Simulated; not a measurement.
Seven cases of bond dissociation energy with Al to Br (electronic energies, kcal/mol); geometries: B3LYP-D3(BJ)/def2-TZVP. The cases were drawn at random from those of this class that have a high level and all functionals, leaving out states under which another spin lies or may lie. Left out are anions, K, Ca, elements past Kr, ionisation of Li, Na and Mg, pi-pi* triplets of linear molecules and other triplets made from a closed-shell parent. Runs that doubt their state, and full CI more than 15 mEh from coupled cluster, are set aside; a case stays where another high level and all functionals remain. AFQMC serves as high level only in triple zeta or larger, with a steady walk, a bar under 0.8 kcal/mol and agreement with other high levels or trials where they ran; where none ran, an unstable determinant or (outside 3d species) a high T1 diagnostic also bars it, so strongly correlated cases are thinned. No case was kept or dropped by the size of a functional's miss. High levels with a bar over 0.5 kcal/mol are left out too, and the seventh case lies inside the range of the six. Affinities count positive where energy is released, gaps as the second state minus the first. PBE is by the program in def2-TZVPD. High levels: P = CCSD(T)/CBS(cc-pV(Q+d)Z,cc-pV(5+d)Z) + [CCSDT(Q) - CCSD(T)]/cc-pV(T+d)Z + core + X2C; Q = CCSD(T)/CBS(cc-pV(T+d)Z,cc-pV(Q+d)Z) + [CCSDT(Q) - CCSD(T)]/cc-pV(D+d)Z + core + X2C; R = CCSD(T)/CBS(cc-pVTZ,cc-pVQZ) + [CCSDT(Q) - CCSD(T)]/cc-pVDZ; S = CCSD(T)/CBS(def2-TZVPP,def2-QZVPP) + [CCSDT(Q) - CCSD(T)]/def2-TZVPP. Open shells are spin-unrestricted; no spin-orbit coupling. Cores are frozen in correlated methods (noble-gas shells, and filled d and f shells in the p block). Rows without X2C or -DK are non-relativistic. CBS(X,Y): correlation extrapolated as X^-3, Hartree-Fock from the larger set (Q,5: extrapolated as (X+1)exp(-9√X)). A bracket is a step between two methods taken in the basis named. The functionals are non-relativistic, so their misses hold any scalar relativity. 'core' is core correlation in cc-pwCVTZ (1s frozen past Ne), 'X2C' scalar relativity in cc-pVTZ-DK, both at CCSD(T). For partners of very few electrons the exact lower level stands in for a higher one. Spin-orbit terms, left out, reach several kcal/mol for Br and I, and more for heavier atoms. The UHF reference of C3H5 ([CH2]C=C, doublet) is spin-contaminated (<S^2> up to 0.20 over the pure value in the sets run). The UHF reference of C2H ([C]#C, doublet) is spin-contaminated (<S^2> up to 0.36 over the pure value in the sets run).

```tsv
case	PBE	level	high level
H6Si2O (SMILES O([SiH3])[SiH3]) → H5Si2O (SMILES [SiH2]O[SiH3], doublet) + H (doublet)	90.8	Q	98.3
C3H5Cl (SMILES C=CCCl) → C3H5 (SMILES [CH2]C=C, doublet) + Cl (doublet)	72.2	Q	73.1
CBr2F2 (dibromo(difluoro)methane, SMILES FC(F)(Br)Br) → CBrF2 (SMILES F[C](F)Br, doublet) + Br (doublet)	67.4	R	68.4
CBrF3 (bromo(trifluoro)methane, SMILES FC(F)(F)Br) → F (doublet) + CBrF2 (SMILES F[C](F)Br, doublet)	123.4	R	124.4
SiAsH5 (silylarsane, SMILES [SiH3][AsH2]) → SiAsH4 (SMILES [SiH2][AsH2], doublet) + H (doublet)	87.3	S	93.7
C2H3ClSi (chloro(ethynyl)silane, SMILES C([SiH2]Cl)#C) → SiH2Cl (SMILES [SiH2]Cl, doublet) + C2H (SMILES [C]#C, doublet)	127.0	Q	131.7
SiPH5 (silylphosphane, SMILES [SiH3]P) → SiH3 (SMILES [SiH3], doublet) + PH2 (SMILES [PH2], doublet)	72.0	P	withheld
```

Question: Fit a straight line from PBE to the high level over the first six rows by least squares, predict the seventh, and compare with the calculation.

Answer: Means: PBE 94.68, high level 98.27. Sxx = 3188.49, Sxy = 3245.2, slope 1.0178, intercept +1.90 kcal/mol; residual standard deviation 3.3 kcal/mol. Seventh row: 1.0178·(72.0) +1.90 = 75.2 kcal/mol. The calculation gave 75.1 kcal/mol: the line differs from it by +0.1, PBE itself by -3.1.
